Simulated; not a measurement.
## A self-consistent single point of InSe (Cm, 4 atoms in the cell) with the unnamed code

Level of theory: PBEsol, PAW files made with PBE (plane waves; the unnamed code).

Input as run:

Input for the unnamed code:
```yaml
# InSe
crystal:
  lattice:
    - [5.855527, -2.064923, 0.000000]
    - [5.855527, 2.064923, 0.000000]
    - [-1.731848, 0.000000, 4.795209]
  atoms:
    - { symbol: In, position: [0.113342, 0.113342, 0.963587] }
    - { symbol: In, position: [0.888200, 0.888200, 0.046840] }
    - { symbol: Se, position: [0.339070, 0.339070, 0.331040] }
    - { symbol: Se, position: [0.660930, 0.660930, 0.668960] }
basis:
  ecutwfc: 30.9 Ry
kpoints:
  mp_grid:
    grid: [6, 6, 4]
hamiltonian:
  xc: pbesol
  pseudopotentials:
    paw: { folder: ./paw }
    kind: paw
scf:
  occupations:
    method: fixed
output:
  forces: true
  eigenvalues: true
  stress: true
```

Log, with long lists cut:

```
WARN dft: RAYON_NUM_THREADS=1 ignored (pool sized by the plan → 1); use --threads N
Pseudopotentials: kind: paw
Pseudopotential: In, paw, valence charge 13
Pseudopotential: Se, paw, valence charge 16
Crystal: 4 atoms, lattice volume = 115.960 Å³
Basis set: ecut = 420.4159175005146 eV, 2269 PW (Γ), exchange–correlation on 90×90×72 points (8 copies of the dense FFT grid, shifted against one another)
Bands: 35, of which v1, the nominal top of the filled ones, is band 29 counted from 1 (28 counted from 0)
Symmetry: 2 space group operations
Space group: Cm (ITA 8), of the structure as read, at distance tolerance 4.9e-5 Å
k-points: 47 of 144 (time reversal used)
PAW frozen core: In, regenerated for the run's functional, and the local potential with it
PAW frozen core: Se, regenerated for the run's functional, and the local potential with it
Initial density: superposition of atomic densities (chi_scale 0.1, normalization cell, long waves kept (reshape's long-wave potential 0.03 eV rms))
Initial wavefunctions: pseudopotential atomic-orbital guess
Eigensolver: davidson
Functional: x = pbesol(κ = 0.804, μ = 0.12345679012345678), c = pbesol(β = 0.046)
SCF iter   1: F=—  HF=-21902.193325 eV  |F-HF|=—  |Δ(HF+E_count)|=         —  Δρ=3.94e-2  dr2=3.20e0  ethr=3.10e-3  ⟨swp⟩=5.0  Hψ=5667  notcnv=0  defer=170
all-band conjugate gradients solve this SCF's bands
preconditioner: auto → Resta (q_TF=auto, 2.431 Å⁻¹)
SCF iter   2: F=—  HF=-21901.322494 eV  |F-HF|=—  |Δ(HF+E_count)|=   8.71e-1  Δρ=1.62e-2  dr2=3.27e-1  ethr=3.10e-3  ⟨swp⟩=3.8  Hψ=3281  notcnv=0  defer=175
SCF iter   3: F=—  HF=-21901.193041 eV  |F-HF|=—  |Δ(HF+E_count)|=   1.29e-1  Δρ=6.32e-3  dr2=4.17e-2  ethr=5.64e-4  ⟨swp⟩=2.1  Hψ=3037  notcnv=0  defer=175
SCF iter   4: F=—  HF=-21901.180885 eV  |F-HF|=—  |Δ(HF+E_count)|=   1.22e-2  Δρ=1.37e-3  dr2=3.50e-3  ethr=7.18e-5  ⟨swp⟩=2.1  Hψ=3031  notcnv=0  defer=187
SCF iter   5: F=—  HF=-21901.180872 eV  |F-HF|=—  |Δ(HF+E_count)|=   1.27e-5  Δρ=4.97e-4  dr2=2.93e-4  ethr=6.03e-6  ⟨swp⟩=2.0  Hψ=3024  notcnv=0  defer=188
SCF iter   6: F=—  HF=-21901.181068 eV  |F-HF|=—  |Δ(HF+E_count)|=   1.96e-4  Δρ=1.28e-4  dr2=2.66e-5  ethr=5.05e-7  ⟨swp⟩=2.7  Hψ=2539  notcnv=0  defer=188
SCF iter   7: F=—  HF=-21901.181107 eV  |F-HF|=—  |Δ(HF+E_count)|=   3.89e-5  Δρ=2.91e-5  dr2=1.02e-6  ethr=4.59e-8  ⟨swp⟩=2.0  Hψ=2538  notcnv=0  defer=78
SCF iter   8: F=—  HF=-21901.181109 eV  |F-HF|=—  |Δ(HF+E_count)|=   1.54e-6  Δρ=1.14e-5  dr2=3.25e-7  ethr=1.72e-10  ⟨swp⟩=11.3  Hψ=9808  notcnv=0
SCF iter   9: F=-21901.181109 eV  HF=-21901.181109 eV  |F-HF|=5.40e-9  |Δ(HF+E_count)|=   1.06e-7  Δρ=3.40e-6  dr2=2.04e-8  ethr=1.72e-10  ⟨swp⟩=3.9  Hψ=7945  notcnv=0
SCF 1 converged in 9 iterations: F = -21901.181109 eV  dr2 = 2.04e-8
SCF converged after 9 iterations
Free energy (F): -21901.181109 eV
Harris-Foulkes:  -21901.181109 eV  (|F-HF|=5.40e-9)
Internal energy: -21901.181109 eV  (E = F + TS)
E sigma→0 (E₀):  -21901.181109 eV
Fermi energy:    6.687456 eV
--- Per-component energies (eV) ---
  E_band       = -919.081038
  E_kinetic    = 656.070248
  E_local      = -8142.589711  (includes V_loc(G=0)·N_el)
  E_nonlocal   = -48.017296
  E_hartree    = 3953.154279
  E_xc         = -451.041297
  E_vxc        = -357.932696  (∫ρ·V_xc dr)
  E_paw        = -12448.488523  (= ΣΔE_a)
  E_vpaw       = -932.917332  (= ΣTr[D̂ρ^β])
  E_aug_tail   = -0.000494  (compensation charges beyond the density's cutoff)
  E_ewald      = -5422.757024
  E_core_change = 2.488711  (= ΣΔE_core)
  E_smearing   = -0.000000  (= −TS)
  E_closure    = -0.000000  (closes the sum)
  Σ components = -21901.181109   (vs F -21901.181109, Δ=0.00e0)
--- Forces (eV/Å), atoms counted from 1 ---
  atom   1  In     0.12876001     0.00000000    -0.22425135
  atom   2  In    -0.13622007     0.00000000    -0.01945737
  atom   3  Se     0.07525974     0.00000000     0.05944336
  atom   4  Se    -0.06779574     0.00000000     0.18424019
  max |Σ_I F_I| component: 2.52e-5 eV/Å
--- Stress (GPa, compression-positive) ---
       -2.051986       0.000000       0.245718
        0.000000      -2.019565       0.000000
        0.245719       0.000000      -1.611245
  P = ⅓ Tr σ = -1.8943 GPa (-18.943 kbar)
  The stress holds the Pulay correction. Without it, at fixed plane waves, as pw.x and ABINIT print it: P = -1.9092 GPa
--- Band table (eV; the first three rows and the last of 47) ---
  k-point 0: bands = ["-40.3522", "-40.3513", "-40.3258", "-40.3201", "-40.3111", "-40.2880", "-40.2871", "-40.2674", "-40.2602", "-40.2535", "-7.6965", "-7.5968", "-7.4028", "-7.3719", "-7.3342", "-7.3330", "-7.2902", "-7.2410", "-7.2164", [...]
  k-point 1: bands = ["-40.3522", "-40.3513", "-40.3258", "-40.3201", "-40.3110", "-40.2880", "-40.2871", "-40.2674", "-40.2602", "-40.2535", "-7.7037", "-7.5956", "-7.4039", "-7.3694", "-7.3358", "-7.3339", "-7.2893", "-7.2406", "-7.2155", [...]
  k-point 2: bands = ["-40.3522", "-40.3513", "-40.3258", "-40.3201", "-40.3110", "-40.2880", "-40.2871", "-40.2674", "-40.2602", "-40.2535", "-7.7099", "-7.5946", "-7.4049", "-7.3667", "-7.3386", "-7.3333", "-7.2885", "-7.2403", "-7.2148", [...]
  k-point 46: bands = ["-40.3522", "-40.3513", "-40.3258", "-40.3201", "-40.3110", "-40.2880", "-40.2871", "-40.2674", "-40.2602", "-40.2535", "-7.6755", "-7.5407", "-7.4691", "-7.4406", "-7.3628", "-7.3365", "-7.2953", "-7.2528", "-7.1391", [...]
```

The run converged in 9 iterations.

The starting cell comes from a database of computed structures (which also holds hypothetical and non-ambient phases and stackings), without a prior relaxation at this level. Its lattice was rescaled by up to half a per cent. One atom was moved a little off its site on purpose. The unnamed code's pressure includes its estimate of the finite-basis (Pulay) stress.
